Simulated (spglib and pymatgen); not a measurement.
# LiCu$_{2}$F$_{6}$ in P4₂/mnm

Space group P4₂/mnm (No. 136); a = 4.5968 Å, b = 4.5968 Å, c = 8.8728 Å, α = 90.00°, β = 90.00°, γ = 90.00°

| atom | site | symmetry | x | y | z |
|---|---|---|---|---|---|
| Li | 2b | m.mm | 0.0000 | 0.0000 | 0.5000 |
| Cu | 4e | 2.mm | 0.0000 | 0.0000 | 0.1681 |
| F | 4f | m.2m | 0.1915 | 0.1915 | 0.0000 |
| F | 8j | ..m | 0.1976 | 0.1976 | 0.3282 |

Task: Expand the sites to the full conventional cell.

Result: 18 atoms, in fractional coordinates:

```csv
atom,x,y,z
Li,0.0000,0.0000,0.5000
Li,0.5000,0.5000,0.0000
Cu,0.0000,0.0000,0.1681
Cu,0.0000,0.0000,0.8319
Cu,0.5000,0.5000,0.3319
Cu,0.5000,0.5000,0.6681
F,0.1915,0.1915,0.0000
F,0.3085,0.6915,0.5000
F,0.6915,0.3085,0.5000
F,0.8085,0.8085,0.0000
F,0.1976,0.1976,0.3282
F,0.1976,0.1976,0.6718
F,0.3024,0.6976,0.1718
F,0.3024,0.6976,0.8282
F,0.6976,0.3024,0.1718
F,0.6976,0.3024,0.8282
F,0.8024,0.8024,0.3282
F,0.8024,0.8024,0.6718
```

Structure: Materials Project mp-758265, relaxed with DFT. (spglib and pymatgen; tolerance 0.01 Å.)
